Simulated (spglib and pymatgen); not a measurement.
# Ba2Cu3BrClO4 in I-4m2

Space group I-4m2 (No. 119); a = b = 5.565 Å, c = 14.804 Å, α = β = γ = 90.00°

```tsv
atom	site	symmetry	x	y	z
Ba	4e	2mm.	0.0000	0.0000	0.3657
Cu	4f	2mm.	0.0000	0.5000	0.0001
Cu	2a	-4m2	0.0000	0.0000	0.0000
Br	2c	-4m2	0.0000	0.5000	0.2500
Cl	2d	-4m2	0.5000	0.0000	0.2500
O	8g	..2	0.2430	0.2430	0.0000
```

In the conventional cell, repeated periodically, the Ba atom at (0.0000, 0.0000, 0.3657) of the first cell is replaced by Sc; no atom relaxes.

### Question
Which space group has the crystal after this change?

### Answer
Orthorhombic, point group mm2 (order 4, from 8), Pearson symbol oP22. Sites in one of the equivalent settings:

Space group Pmm2 (No. 25); a = b = 5.565 Å, c = 14.804 Å, α = β = γ = 90.00°

| atom | site | symmetry | x | y | z |
|---|---|---|---|---|---|
| Ba | 1d | mm2 | 0.5000 | 0.5000 | 0.1343 |
| Sc | 1a | mm2 | 0.0000 | 0.0000 | 0.3657 |
| Cu | 1b | mm2 | 0.0000 | 0.5000 | 0.0001 |
| Cu | 1b | mm2 | 0.0000 | 0.5000 | 0.4999 |
| Cu | 1a | mm2 | 0.0000 | 0.0000 | 0.0000 |
| Br | 1b | mm2 | 0.0000 | 0.5000 | 0.2500 |
| Cl | 1c | mm2 | 0.5000 | 0.0000 | 0.2500 |
| O | 4i | 1 | 0.2430 | 0.2430 | 0.0000 |
| Ba | 1a | mm2 | 0.0000 | 0.0000 | 0.6343 |
| Ba | 1d | mm2 | 0.5000 | 0.5000 | 0.8657 |
| Cu | 1c | mm2 | 0.5000 | 0.0000 | 0.5001 |
| Cu | 1c | mm2 | 0.5000 | 0.0000 | 0.9999 |
| Cu | 1d | mm2 | 0.5000 | 0.5000 | 0.5000 |
| Br | 1c | mm2 | 0.5000 | 0.0000 | 0.7500 |
| Cl | 1b | mm2 | 0.0000 | 0.5000 | 0.7500 |
| O | 4i | 1 | 0.2570 | 0.2570 | 0.5000 |

Structure: Materials Project mp-1228431, relaxed with DFT. Worked out with spglib and pymatgen to 0.01 Å.
